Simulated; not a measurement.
# 1T-ZnBrI monolayer in a perpendicular field, part 2 of 2

Wanted: the out-of-plane response of the 1T-ZnBrI monolayer. A positive field points along +c.

Plane-wave DFT, PBE-D3(BJ), built-in PAW.

So far. Step 2 (Relaxing the slab): The lattice constant a goes from 3.707 to 3.908 Å.

## (3) Single point, field 0

A sawtooth potential applies the field, turning back in the middle of the vacuum. With the dipole correction the typed value is the field outside the slab. The induced dipole is small, so the SCF threshold is tight.

The cell differs from the one that the last finished run ended in (c 35.959 → 21.112 Å).

input.yaml

```yaml
crystal:
  lattice:
    - [3.9079840288, 0.0, 0.0]
    - [-1.9539920144, 3.3844134465, 0.0]
    - [0.0, 0.0, 21.1118561182]
  atoms:
    - { symbol: I, position: [0.6666666667, 0.3333333333, 0.4263007454] }
    - { symbol: Zn, position: [0.0, 0.0, 0.5052846301] }
    - { symbol: Br, position: [0.3333333333, 0.6666666667, 0.5736992546] }
kpoints:
  mp_grid: { grid: [18, 18, 1] }
  band_path:
    path: [[0, 0, 0], [0.5, 0, 0], [0.33333333, 0.33333333, 0], [0, 0, 0]]
    npoints: 16
hamiltonian:
  xc: pbe
  dispersion: d3bj
scf:
  occupations: { method: fermi_dirac, width: 0.02585 }
  convergence: { dr2_threshold: 1.0e-10 }
efield:
  axis: 3
  dipole_correction: true
  ramp_position: 0.97
  ramp_width: 0.06
  amplitude: 0
output:
  dos: { projected: true, e_range: [-6, 5] }
  write_potential: true
  write_density: true
  volumetric_format: npy
  elf: true
```

Command:

```sh
$ dft run input.yaml --threads 2 --pin off --max-ram 3072MiB --backend cpu --events-out ev --progress --plain --runs-dir out
```

Numbers of over 12 decimals in the logs are rounded to 6 here.

The log of the run:

```text
[...]
Crystal: 3 atoms, lattice volume = 279.230 Å³
Basis set: ecut = 420 eV, 5519 PW (Γ)
Bands: 22, of which v1, the nominal top of the filled ones, is band 18 counted from 1 (17 counted from 0)
Symmetry: 6 space group operations
[...]
k-points: 37 of 324 (time reversal used)
[...]
SCF iter   1: F=—  HF=-13617.661759 eV  |F-HF|=—  |Δ(HF+E_count)|=         —  Δρ=7.09e-4  dr2=2.13e-3  ethr=1.77e-3  p=-0.016 e·Å  D=-1.05e-2 V/Å  ΔV_dip=0.22 eV  dr2_dipole=4.90e-5  V_vac-E_F(+/−)=5.04/4.82 eV  ⟨swp⟩=13.9  Hψ=6215  notcnv=0
efield: sawtooth ramp at fractional position 0.9700 (set: `efield.ramp_position`, or a place that a band, a saddle search or an elastic batch's reference lends), width 0.0600; the density the first Hamiltonian is built on has a dipole p = -0.016 e·Å; the dipole correction subtracts the counter field D = -1.05e-2 V/Å, which shifts the + side's vacuum level by +0.22 eV against the − side's; the planar-averaged density in the ramp window peaks in size at 1.8e-5 e/Å³
[...]
SCF iter   2: F=—  HF=-13617.664861 eV  |F-HF|=—  |Δ(HF+E_count)|=   3.10e-3  Δρ=4.71e-4  dr2=2.15e-3  ethr=5.93e-6  p=-0.021 e·Å  D=-1.33e-2 V/Å  ΔV_dip=0.28 eV  dr2_dipole=1.58e-4  V_vac-E_F(+/−)=5.09/4.81 eV  ⟨swp⟩=3.4  Hψ=2174  notcnv=0
[...]
SCF iter  10: F=-13617.664875 eV  HF=-13617.664875 eV  |F-HF|=5.28e-11  |Δ(HF+E_count)|=  7.31e-10  Δρ=7.13e-8  dr2=1.17e-11  ethr=1.00e-12  p=-0.026 e·Å  D=-1.71e-2 V/Å  ΔV_dip=0.36 eV  dr2_dipole=2.57e-13  V_vac-E_F(+/−)=5.10/4.74 eV  ⟨swp⟩=5.0  Hψ=2690  notcnv=0
SCF 1 converged in 10 iterations: F = -13617.664875 eV  dr2 = 1.17e-11
[...]
NSCF: frozen V_eff on 49 k-points
efield: sawtooth ramp at fractional position 0.9700 (kept from the solve that this one continues, or follows in the run), width 0.0600; the density the first Hamiltonian is built on has a dipole p = -0.026 e·Å; the dipole correction subtracts the counter field D = -1.71e-2 V/Å, which shifts the + side's vacuum level by +0.36 eV against the − side's; the planar-averaged density in the ramp window peaks in size at 9.1e-6 e/Å³
WARN: The output density's exchange-correlation potential varies sharply where the density is thin. Do not read a vacuum level from v_tot or v_xc, or from such a field of the output density. On a cell that repeats whose density bears no net charge and no dipole along the vacuum's axis use v_es (v_loc + v_h of the components); under efield.dipole_correction with no amplitude use v_es + v_field, which holds any externa [...]
SCF converged after 10 iterations
Free energy (F): -13617.664875 eV
[...]
Internal energy: -13617.664875 eV  (E = F + TS)
E sigma→0 (E₀):  -13617.664875 eV
Fermi energy:    -1.416453 eV
Dipole field:    D = -0.017059 V/Å  (p = -0.026324 e·Å, saw-weighted, corrected)
Work function:   Φ+ = 5.1010 eV   Φ− = 4.7408 eV
Levels:          The Fermi level and band energies are counted from a zero that moves with the ramp; work functions are not
[...]
--- Band table (eV; the first three rows and the last of 37) ---
  k-point 0: bands = [... 14 lower, -3.7761, -3.7761, -2.4809, -2.4809, 0.1125, 2.1733, 2.9890, 3.3355]
  k-point 1: bands = [... 14 lower, -3.8711, -3.8067, -2.6587, -2.5057, 0.2310, 2.3321, 2.9966, 3.3365]
  k-point 2: bands = [... 14 lower, -3.8935, -3.8796, -3.0931, -2.5741, 0.4946, 2.6139, 2.9916, 3.3889]
  k-point 36: bands = [... 14 lower, -5.7125, -5.3622, -3.8882, -3.5054, 0.4420, 3.4890, 4.2218, 5.0977]
```

It took 18 s on 2 threads of Intel Xeon Platinum 8375C at 2.90GHz (Ice Lake), shared host; peak memory 0.68 GiB; 35 s of CPU time.

This step gave:

- dipole along the normal: -0.02632 e·Å
- gap along the path: 2.123 eV
- smallest direct gap along the path: 2.593 eV
- step between the vacuum levels: 0.3601 eV
- ionisation energy, upper face: 6.165 eV
- electron affinity, upper face: 4.042 eV
- ionisation energy, lower face: 5.805 eV
- gap, the smaller of path and mesh: 2.123 eV

Running mean over a fixed 2.8 Å (it still follows the layers) of the planar mean; the ramp of the sawtooth is left out. Electron's electrostatic potential energy less the Fermi level against z:

```csv
z (Å),electron's electrostatic potential energy less the Fermi level (eV)
3.0,4.74
3.5,4.74
4.0,4.74
4.5,4.74
5.0,4.74
5.5,4.73
6.0,4.68
6.5,4.46
7.0,3.64
7.5,2.36
8.0,1.06
8.5,-0.359
9.0,-1.78
9.5,-3.17
10.0,-3.63
10.5,-4.31
11.0,-5.27
11.5,-5.20
12.0,-3.80
12.5,-2.06
13.0,-0.410
13.5,1.90
14.0,4.05
14.5,4.89
15.0,5.06
15.5,5.09
16.0,5.10
16.5,5.10
17.0,5.10
17.5,5.10
18.0,5.10
```

The density of states has structure finer than the step of the table below, so its rows give means over 0.2 eV, whole bins alone (the curve runs from -6 to 3.04 eV). Peaks (eV: height): -5.81: 7.99, -5.26: 9.66, -3.38: 8.06, -2.42: 9.78, -2.25: 8.47, -2.11: 6.69, -2.06: 7.29.

The density of states by energy, zero at the Fermi level of the run, which the smearing sets inside the gap; means over each step:

energy (eV), density of states (states/eV a cell) and a bar:
```
     -5.8       4.09 #####################
     -5.6       1.96 ##########
     -5.4       2.05 ###########
     -5.2       1.85 ##########
     -5.0       0.54 ###
     -4.8       1.60 ########
     -4.6       2.28 ############
     -4.4       1.66 #########
     -4.2       1.59 ########
     -4.0       1.62 #########
     -3.8       2.14 ###########
     -3.6       2.59 ##############
     -3.4       4.90 ##########################
     -3.2       3.46 ##################
     -3.0       2.17 ###########
     -2.8       1.85 ##########
     -2.6       2.06 ###########
     -2.4       4.69 #########################
     -2.2       5.73 ##############################
     -2.0       4.21 ######################
     -1.8       2.58 ##############
     -1.6       2.00 ##########
     -1.4       1.27 #######
     -1.2       1.04 #####
     -1.0       0.14 #
     -0.8       0.00 
     -0.6       0.00 
     -0.4       0.00 
     -0.2       0.00 
      0.0       0.00 
      0.2       0.00 
      0.4       0.00 
      0.6       0.00 
      0.8       0.00 
      1.0       0.07 
      1.2       0.84 ####
      1.4       1.01 #####
      1.6       1.48 ########
      1.8       2.72 ##############
      2.0       2.05 ###########
      2.2       1.79 #########
      2.4       0.00
```

Projected DOS per atom over height of the atomic layer and energy from the Fermi level. Layers: I Zn Br from below.

Values in states/eV, 22 rows by 3 columns, each cell a mean:
```
0.00 0.00 0.00
0.01 0.02 0.01
0.48 1.15 0.41
0.35 0.93 0.31
0.14 0.41 0.13
0.00 0.00 0.00
0.00 0.00 0.00
0.00 0.00 0.00
0.00 0.00 0.00
0.00 0.00 0.00
0.95 0.02 0.06
1.73 0.06 0.37
2.98 0.16 1.63
1.52 0.09 1.78
0.54 0.05 1.39
1.38 0.07 2.54
0.75 0.05 1.39
0.57 0.05 0.88
0.89 0.05 0.99
0.37 0.01 0.37
0.70 0.66 0.84
0.69 1.02 0.91
```
Columns: height of the atomic layer (Å) from 9 to 12.1 (not evenly spaced); rows upwards: energy from the Fermi level (eV) from -5.96 to 3.04.

Electronic bands along the path, in eV, zero at the Fermi level of the run, which the smearing sets inside the gap:

```csv
point,band 15,band 16,band 17,band 18,band 19,band 20,band 21,band 22
Γ,-2.36,-2.36,-1.06,-1.06,1.53,3.59,4.41,4.75
halfway,-2.92,-2.84,-2.28,-1.42,2.01,4.00,4.95,5.40
M,-3.34,-3.28,-2.12,-1.69,1.06,4.12,5.14,5.47
halfway,-3.87,-3.43,-2.27,-2.07,1.60,5.00,5.36,5.74
K,-4.30,-3.95,-2.47,-2.09,1.86,4.91,5.64,6.51
halfway,-3.60,-2.69,-2.27,-1.82,2.18,4.60,4.76,5.70
Γ,-2.36,-2.36,-1.06,-1.06,1.53,3.59,4.41,4.75
```

ELF in the ca plane at fractional y = 0.000, with atoms of Zn within 0.2 Å of it. It is the smooth field of the valence electrons, not physical close to the nuclei.

Values, 6 rows by 16 columns, each cell a mean:
```
0.00 0.00 0.00 0.00 0.04 0.12 0.15 0.05 0.13 0.05 0.01 0.00 0.00 0.00 0.00 0.00
0.00 0.00 0.00 0.04 0.31 0.55 0.37 0.15 0.38 0.39 0.10 0.01 0.00 0.00 0.00 0.00
0.00 0.00 0.01 0.13 0.60 0.71 0.57 0.17 0.67 0.69 0.27 0.02 0.00 0.00 0.00 0.00
0.00 0.00 0.00 0.11 0.55 0.71 0.54 0.16 0.62 0.64 0.23 0.02 0.00 0.00 0.00 0.00
0.00 0.00 0.00 0.02 0.19 0.41 0.28 0.14 0.26 0.25 0.05 0.00 0.00 0.00 0.00 0.00
0.00 0.00 0.00 0.00 0.02 0.08 0.13 0.02 0.12 0.03 0.00 0.00 0.00 0.00 0.00 0.00
```
Columns run along c (16.0 Å, from fractional 0.16 to 0.92 of the cell), rows up along a (3.9 Å). Atoms in or near the plane, at fractional coordinates: Zn at (0.51, 0.00).

Valence density in the ca plane at fractional y = 0.000, with atoms of Zn within 0.2 Å of it. It is the smooth field of the valence electrons, not physical close to the nuclei.

Ten steps, logarithmic in the rise over the least value, from '0' (0 e/Å³) to '9' (30 e/Å³), each cell a mean:
```
00000000000000000000002587310000000000000000
00000000000000000000001233100000000000000000
00000000000000000001111111100000000000000000
00000000000000000011111000011100000000000000
00000000000000000011111000011110000000000000
00000000000000000011111000011110000000000000
00000000000000000001111000011100000000000000
00000000000000000000001121100000000000000000
00000000000000000000001465210000000000000000
00000000000000000000002699410000000000000000
```
Columns run along c (16.0 Å, from fractional 0.09 to 0.84 of the cell), rows up along a (3.9 Å). Atoms in or near the plane, at fractional coordinates: Zn at (0.51, 0.00).

Electrostatic potential energy in the ca plane at fractional y = 0.000, with atoms of Zn within 0.2 Å of it. With pseudopotentials it is smooth inside the atoms' cores, unlike the true potential.

Ten even steps from '0' (-24 eV) to '9' (4 eV), each cell a mean:
```
99999999999999999999972000058999999999999999
99999999999999999999886100378999999999999999
99999999999999999988888766788999999999999999
99999999999999999987678888888899999999999999
99999999999999999875568899887789999999999999
99999999999999999876678899887889999999999999
99999999999999999987788888888899999999999999
99999999999999999998887523688999999999999999
99999999999999999999984000168999999999999999
99999999999999999999972000058999999999999999
```
Columns run along c (16.0 Å, from fractional 0.09 to 0.84 of the cell; values clipped at the 3rd and 97th percentile), rows up along a (3.9 Å). Atoms in or near the plane, at fractional coordinates: Zn at (0.51, 0.00).

The gap is 2.12 eV, with the valence edge 6.17 eV and the conduction edge 4.04 eV under the upper vacuum level. Spin-orbit coupling, left out in this run, matters for the bands of elements this heavy.

## (4) Single point, field 0.1 V/Å

input.yaml, as its differences from that of step 3:

```diff
@@ -25,5 +25,4 @@
   ramp_width: 0.06
-  amplitude: 0
+  amplitude: 0.1
 output:
-  dos: { projected: true, e_range: [-6, 5] }
   write_potential: true
@@ -31,2 +30 @@
   volumetric_format: npy
-  elf: true
```

The log of the run:

```text
[...]
Crystal: 3 atoms, lattice volume = 279.230 Å³
Basis set: ecut = 420 eV, 5519 PW (Γ)
Bands: 22, of which v1, the nominal top of the filled ones, is band 18 counted from 1 (17 counted from 0)
Symmetry: 6 space group operations
[...]
k-points: 37 of 324 (time reversal used)
[...]
--- Band table (eV; the first three rows and the last of 37) ---
  k-point 0: bands = [... 14 lower, -3.7678, -3.7678, -2.5093, -2.5093, 0.1044, 2.1425, 2.7152, 3.5247]
  k-point 1: bands = [... 14 lower, -3.8699, -3.7987, -2.6866, -2.5337, 0.2228, 2.2970, 2.7406, 3.5332]
  k-point 2: bands = [... 14 lower, -3.8903, -3.8864, -3.1192, -2.6012, 0.4859, 2.5675, 2.8005, 3.4673]
  k-point 36: bands = [... 14 lower, -5.7246, -5.3737, -3.8922, -3.5280, 0.4281, 3.4611, 4.2083, 5.0608]
[key lines of the parts left out:]
SCF converged after 11 iterations
Free energy (F): -13617.664068 eV
Fermi energy:    -1.437149 eV
Dipole field:    D = 0.006597 V/Å  (p = 0.010179 e·Å, saw-weighted, corrected)
```

Elapsed: 18 s, on 2 threads; peak memory 0.66 GiB.

The dipole is 0.0102 e·Å, 0.0365 e·Å from its value without field, and the gap 2.138 eV.

## (5) Atoms held, field -0.1 V/Å

input.yaml, as its differences from that of step 4:

```diff
@@ -25,3 +25,3 @@
   ramp_width: 0.06
-  amplitude: 0.1
+  amplitude: -0.1
 output:
```

The log of the run:

```text
[...]
Crystal: 3 atoms, lattice volume = 279.230 Å³
Basis set: ecut = 420 eV, 5519 PW (Γ)
Bands: 22, of which v1, the nominal top of the filled ones, is band 18 counted from 1 (17 counted from 0)
Symmetry: 6 space group operations
[...]
k-points: 37 of 324 (time reversal used)
[...]
--- Band table (eV; the first three rows and the last of 37) ---
  k-point 0: bands = [... 14 lower, -3.7854, -3.7854, -2.4534, -2.4534, 0.1182, 2.1971, 3.0581, 3.2326]
  k-point 1: bands = [... 14 lower, -3.8717, -3.8156, -2.6317, -2.4785, 0.2368, 2.3563, 3.0743, 3.2273]
  k-point 2: bands = [... 14 lower, -3.9016, -3.8696, -3.0677, -2.5477, 0.5011, 2.6282, 3.1025, 3.2528]
  k-point 36: bands = [... 14 lower, -5.7017, -5.3514, -3.8847, -3.4835, 0.4550, 3.5146, 4.2318, 5.1294]
[key lines of the parts left out:]
SCF converged after 11 iterations
Free energy (F): -13617.669332 eV
Fermi energy:    -1.396707 eV
Dipole field:    D = -0.040702 V/Å  (p = -0.062808 e·Å, saw-weighted, corrected)
```

The job ended after 18 s (2 threads; peak memory 0.67 GiB; 35 s of CPU time).

The dipole is -0.0628 e·Å, -0.0365 e·Å from its value without field, and the gap 2.108 eV.

## (6) Response, atoms held

This step: plane-wave DFT, PBE-D3(BJ), built-in PAW; response to a field along the normal, atoms held.

The dipoles give the slope, and the difference of two potentials shows where the field is screened.

This step gave:

```
equivalent conductor thickness p/(ε₀AE) : 4.993 Å
distance between the outer atoms        : 3.112 Å
```

Table of dipole of the cell by applied field:

```csv
applied field (V/Å),dipole of the cell (e·Å)
-0.1000,-0.0628
0.0000,-0.0263
0.1000,0.0102
```

Local field over the applied field, running mean. From the potentials at -0.1 and 0.1 V/Å; running mean over 2.5 Å. Table of local field over applied field by z:

```csv
z (Å),local field over applied field
4.11,0.999
4.40,0.999
4.84,0.996
5.13,0.993
5.57,0.982
5.86,0.967
6.16,0.941
6.60,0.870
6.89,0.797
7.18,0.707
7.62,0.556
7.92,0.450
8.36,0.299
8.65,0.214
8.94,0.153
9.38,0.114
9.68,0.113
9.97,0.118
10.41,0.127
10.70,0.134
11.14,0.150
11.44,0.162
11.73,0.181
12.17,0.243
12.46,0.311
12.76,0.398
13.19,0.547
13.49,0.647
13.93,0.786
14.22,0.861
14.51,0.917
14.95,0.966
15.25,0.982
15.54,0.991
15.98,0.997
16.27,0.998
16.71,0.999
17.01,1.000
```

Electrons, planar mean, per unit field. The induced electron density by z:

z (Å), induced electron density (e/Å³ per V/Å) and a bar from the least value:
```
      4.5    0.00001 ###############
      5.0    0.00002 ###############
      5.5    0.00007 ###############
      6.0    0.00021 ################
      6.5    0.00058 ##################
      7.0    0.00144 ######################
      7.5    0.00291 ############################
      8.0    0.00335 ##############################
      8.5    0.00135 #####################
      9.0    0.00080 ###################
      9.5   -0.00018 ##############
     10.0   -0.00154 ########
     10.5   -0.00047 #############
     11.0    0.00095 ###################
     11.5    0.00072 ##################
     12.0   -0.00077 ############
     12.5   -0.00167 ########
     13.0   -0.00342 
     13.5   -0.00257 ####
     14.0   -0.00115 ##########
     14.5   -0.00042 #############
     15.0   -0.00014 ###############
     15.5   -0.00004 ###############
     16.0   -0.00001 ###############
     16.5    0.00000 ###############
     17.0    0.00000 ###############
```

The smaller of the gaps on the path and on the k-mesh, counted as 0 under 0.03 eV. Gap against applied field:

```csv
applied field (V/Å),gap (eV)
-0.1000,2.11
0.0000,2.12
0.1000,2.14
```

By hand: between -0.1 and 0.1 V/Å the dipole changes by 0.07299 e·Å, a slope of 0.3649 e·Å²/V. A perfect conductor of thickness t has p = ε₀AEt, so t = 180.95 × 0.3649 / 13.226 = 4.99 Å (e/ε₀ = 180.95 V·Å, A in Å²).

The induced dipole is that of a conductor 4.99 Å thick.

## (7) Outcome

```yaml
gap_without_field: 2.12 eV
ionisation_energy_upper_face: 6.17 eV
electron_affinity_upper_face: 4.04 eV
step_between_the_vacuum_levels: 0.360 eV
equivalent_conductor_thickness_atoms_held: 4.99 Å
```

The induced dipole equals that of a perfect conductor 4.99 Å thick, while the outer atoms lie 3.11 Å apart; an out-of-plane ε follows only once a thickness t is chosen, by 1 − 1/ε = 4.99 Å / t. The two faces differ: the vacuum level above lies 0.36 eV higher than the one below. The gap goes from 2.12 eV to 2.11 eV at -0.1 V/Å. Semilocal functionals give gaps that are too small, and excitons are not included. Spin-orbit coupling is left out, which matters for the bands of elements this heavy.

[Logs are printed without paths, hosts, clocks, repeated set-up lines and the standing remarks that a program may print on its own settings, such as how far it seeks lower states.]

[Hosts, paths, dates, database ids (printed as entryN), source tags and the programs' standing remarks are cut or masked in the printed files.]

[Maps of the electrostatic potential energy from the program leave out the sawtooth potential of an applied field or a dipole correction, so their vacuum need not be flat; planar profiles and work functions include it.]

[The density of states shown here was stored with 400 of the rows of the run's finer table, so its peaks can read low, often by over a quarter, or be missed, and its means over a window can be off by a tenth or more.]
